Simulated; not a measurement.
# S on Cu(100): change of the work function, part 2 of 2

Wanted: Δφ(θ) for S/Cu(100), starting from the hollow site.

Plane-wave DFT, PBE, built-in PAW (set soft_1); PAW set soft_1.

So far, work function, upper face (eV): step 2 (the clean slab) 4.57; step 3 (37 atoms, coverage 0.111 ML, cell 3x3) 4.87; step 4 (17 atoms, coverage 0.25 ML, cell 2x2) 5.13.

### 5. Adsorbate added, k-mesh 6×6×1, coverage 0.5 ML

System of this step: Cu8S (S/Cu(100)). The cell holds 18 atoms: 16 Cu and 2 S. Its edges and angles: a = 5.105 Å, b = 5.105 Å, c = 25.059 Å, α = 90.0°, β = 90.0°, γ = 90.0°. Vacuum lies along c.

input.yaml reads:

```yaml
crystal:
  lattice:
    - [5.1053109602, 0.0, 0.0]
    - [0.0, 5.1053109602, 0.0]
    - [0.0, 0.0, 25.0591172588]
  atoms:
    - { symbol: Cu, position: [0.25, 0.25, 0.3591507198] }
    - { symbol: Cu, position: [0.0, 0.0, 0.4311803919] }
    - { symbol: Cu, position: [0.25, 0.25, 0.5044216815] }
    - { symbol: Cu, position: [0.0, 0.0, 0.5752661655] }
    - { symbol: Cu, position: [0.25, 0.75, 0.3591507198] }
    - { symbol: Cu, position: [0.0, 0.5, 0.4311803919] }
    - { symbol: Cu, position: [0.25, 0.75, 0.5044216815] }
    - { symbol: Cu, position: [0.0, 0.5, 0.5752661655] }
    - { symbol: Cu, position: [0.75, 0.25, 0.3591507198] }
    - { symbol: Cu, position: [0.5, 0.0, 0.4311803919] }
    - { symbol: Cu, position: [0.75, 0.25, 0.5044216815] }
    - { symbol: Cu, position: [0.5, 0.0, 0.5752661655] }
    - { symbol: Cu, position: [0.75, 0.75, 0.3591507198] }
    - { symbol: Cu, position: [0.5, 0.5, 0.4311803919] }
    - { symbol: Cu, position: [0.75, 0.75, 0.5044216815] }
    - { symbol: Cu, position: [0.5, 0.5, 0.5752661655] }
    - { symbol: S, position: [0.25, 0.25, 0.6408492802] }
    - { symbol: S, position: [0.75, 0.75, 0.6408492802] }
kpoints:
  mp_grid: { grid: [6, 6, 1] }
hamiltonian:
  xc: pbe
  pseudopotentials: { kind: paw, paw: { folder: soft_1 } }
scf:
  occupations: { method: fermi_dirac, width: 0.1 }
  convergence: { dr2_threshold: 1.0e-08 }
efield:
  axis: 3
  dipole_correction: true
  ramp_position: 0.97
  ramp_width: 0.06
relax:
  f_tol: 0.02
  max_steps: 60
  constraints: [{ sites: [0, 1, 4, 5, 8, 9, 12, 13] }]
output:
  dos: { projected: true, e_range: [-8, 4] }
  write_potential: true
  write_density: true
  volumetric_format: npy
  elf: true
```

Run with:

```bash
dft run input.yaml --threads 4 --pin off --max-ram 16384MiB --backend cpu --events-out ev --progress --plain --runs-dir out
```

Elapsed: 3.9 min, on 4 threads of Arm Neoverse V1, shared host; peak memory 3.1 GiB.

Step by step:

| step | energy less that of the first step (eV) | largest force component (eV/Å) |
| --- | --- | --- |
| 1 | 0.0000 | 1.9166 |
| 2 | -0.4074 | 1.1864 |
| 3 | -0.6117 | 0.2520 |
| 4 | -0.6199 | 0.0196 |

The run keeps the 16 symmetry operations that it works with, so distortions that break them were not tested.

The atoms that moved most (Å):

| atom | dx | dy | dz | length |
| --- | --- | --- | --- | --- |
| S18 | 0.000 | 0.000 | -0.204 | 0.204 |
| S17 | 0.000 | 0.000 | -0.204 | 0.204 |
| Cu16 | 0.000 | 0.000 | 0.072 | 0.072 |
| Cu4 | 0.000 | 0.000 | 0.072 | 0.072 |
| Cu8 | 0.000 | 0.000 | 0.072 | 0.072 |
| Cu12 | 0.000 | 0.000 | 0.072 | 0.072 |
| Cu7 | 0.000 | 0.000 | -0.026 | 0.026 |
| Cu11 | 0.000 | 0.000 | -0.026 | 0.026 |

Final coordinates:

```xyz
18
Lattice="5.1053 0.0000 0.0000 0.0000 5.1053 0.0000 0.0000 0.0000 25.0591" Properties=species:S:1:pos:R:3
Cu    1.2763    1.2763    9.0000
Cu    0.0000    0.0000   10.8050
Cu    1.2763    1.2763   12.6409
Cu    0.0000    0.0000   14.4878
Cu    1.2763    3.8290    9.0000
Cu    0.0000    2.5527   10.8050
Cu    1.2763    3.8290   12.6141
Cu    0.0000    2.5527   14.4878
Cu    3.8290    1.2763    9.0000
Cu    2.5527    0.0000   10.8050
Cu    3.8290    1.2763   12.6141
Cu    2.5527    0.0000   14.4878
Cu    3.8290    3.8290    9.0000
Cu    2.5527    2.5527   10.8050
Cu    3.8290    3.8290   12.6409
Cu    2.5527    2.5527   14.4878
S     1.2763    1.2763   15.8556
S     3.8290    3.8290   15.8556
```

The relaxation took 4 steps and lowered the energy by 0.62 eV; the largest force on the free atoms ends at 0.020 eV/Å.

The covered face has 5.61 eV, +1.04 eV against the clean one; the bare back face has moved by -0.03 eV, a measure of how thin the slab is.

### 6. The covered slab, k-mesh 12×12×1, coverage 1 ML

System of this step: Cu4S (S/Cu(100)). The cell holds 5 atoms: 4 Cu and 1 S. Its edges and angles: a = 2.553 Å, b = 2.553 Å, c = 25.059 Å, α = 90.0°, β = 90.0°, γ = 90.0°. Vacuum lies along c.

input.yaml, the sections that differ from step 5:

```yaml
crystal:
  lattice:
    - [2.5526554801, 0.0, 0.0]
    - [0.0, 2.5526554801, 0.0]
    - [0.0, 0.0, 25.0591172588]
  atoms:
    - { symbol: Cu, position: [0.5, 0.5, 0.3591507198] }
    - { symbol: Cu, position: [0.0, 0.0, 0.4311803919] }
    - { symbol: Cu, position: [0.5, 0.5, 0.5044216815] }
    - { symbol: Cu, position: [0.0, 0.0, 0.5752661655] }
    - { symbol: S, position: [0.5, 0.5, 0.6408492802] }
kpoints:
  mp_grid: { grid: [12, 12, 1] }
relax:
  f_tol: 0.02
  max_steps: 60
  constraints: [{ sites: [0, 1] }]
output:
  write_potential: true
  write_density: true
  volumetric_format: npy
# hamiltonian, scf, efield: as in step 5
```

Elapsed: 35 s, on 4 threads; peak memory 0.54 GiB; 2.2 min of CPU time.

Relaxation path:

| step | energy less that of the first step (eV) | largest force component (eV/Å) |
| --- | --- | --- |
| 1 | 0.0000 | 0.9726 |
| 2 | -0.0681 | 0.6646 |
| 3 | -0.1327 | 0.0793 |
| 4 | -0.1343 | 0.0069 |

Forces are held to the 8 operations that the run works with; a distortion that breaks them can't arise in this run.

The atoms that moved most (Å):

| atom | dx | dy | dz | length |
| --- | --- | --- | --- | --- |
| S5 | 0.000 | 0.000 | 0.352 | 0.352 |
| Cu4 | 0.000 | 0.000 | 0.082 | 0.082 |

Final coordinates:

```xyz
5
Lattice="2.5527 0.0000 0.0000 0.0000 2.5527 0.0000 0.0000 0.0000 25.0591" Properties=species:S:1:pos:R:3
Cu    1.2763    1.2763    9.0000
Cu    0.0000    0.0000   10.8050
Cu    1.2763    1.2763   12.6426
Cu    0.0000    0.0000   14.4972
S     1.2763    1.2763   16.4111
```

The relaxation took 4 steps and lowered the energy by 0.13 eV; the largest force on the free atoms ends at 0.0069 eV/Å.

The covered face has 5.00 eV, +0.43 eV against the clean one; the bare back face has moved by -0.06 eV, a measure of how thin the slab is.

### 7. Work function against coverage

This step: plane-wave DFT, PBE, built-in PAW (set soft_1); work function against coverage; PAW set soft_1.

The runs are now put side by side.

Numbers from this step:

| Property | Result |
| --- | --- |
| work function of the clean face | 4.570 eV |
| largest change of the work function | 1.039 eV |

The work function of the covered face by coverage:

| coverage (adsorbates/nm²) | work function of the covered face (eV) |
| --- | --- |
| 0.00 | 4.57 |
| 1.71 | 4.87 |
| 3.84 | 5.13 |
| 7.67 | 5.61 |
| 15.35 | 5.00 |

The dipole per adsorbate comes from the change of the cell's dipole. Coverage, by row:

| coverage (1/nm²) | coverage (ML) | work function (eV) | change (eV) | dipole per adsorbate, positive end outwards (debye) | mean height of the added atoms over the highest substrate atom (Å) |
| --- | --- | --- | --- | --- | --- |
| 1.705 | 0.1111 | 4.866 | 0.2962 | -0.488 | 1.34 |
| 3.837 | 0.25 | 5.134 | 0.5638 | -0.432 | 1.355 |
| 7.673 | 0.5 | 5.609 | 1.039 | -0.371 | 1.368 |
| 15.35 | 1 | 5.003 | 0.4331 | -0.086 | 1.914 |

### 8. What came out

| Property | Result |
| --- | --- |
| work function of the clean face | 4.57 eV |
| work function at 0.11 ML | 4.87 eV |
| work function at 0.25 ML | 5.13 eV |
| work function at 0.5 ML | 5.61 eV |
| work function at 1 ML | 5.00 eV |
| dipole per adsorbate at 0.11 ML, positive end outwards | -0.49 D |

S raises the work function of Cu(100) at the lowest coverage, by 0.30 eV: the adsorbate layer has its negative end outwards. The dipole per adsorbate falls from 0.49 to 0.09 D as the layer fills. Neighbouring dipoles depolarise each other, and heights and bonding change with coverage too. At the highest coverage the adsorbates are pressed to about 2.6 Å, closer than unbonded atoms of this kind usually come, so a real layer may not reach it. The slab has 4 layers, at the tabulated experimental lattice constant, one starting site was run, and quantum-size effects of a slab this thin can reach one or two tenths of an eV.

[Logs are printed without paths, hosts, clocks, repeated set-up lines and the standing remarks that a program may print on its own settings, such as how far it seeks lower states.]

[Hosts, paths, dates, database ids (printed as entryN), source tags and the programs' standing remarks are cut or masked in the printed files.]

[Maps of the electrostatic potential energy from the program leave out the sawtooth potential of an applied field or a dipole correction, so their vacuum need not be flat; planar profiles and work functions include it.]
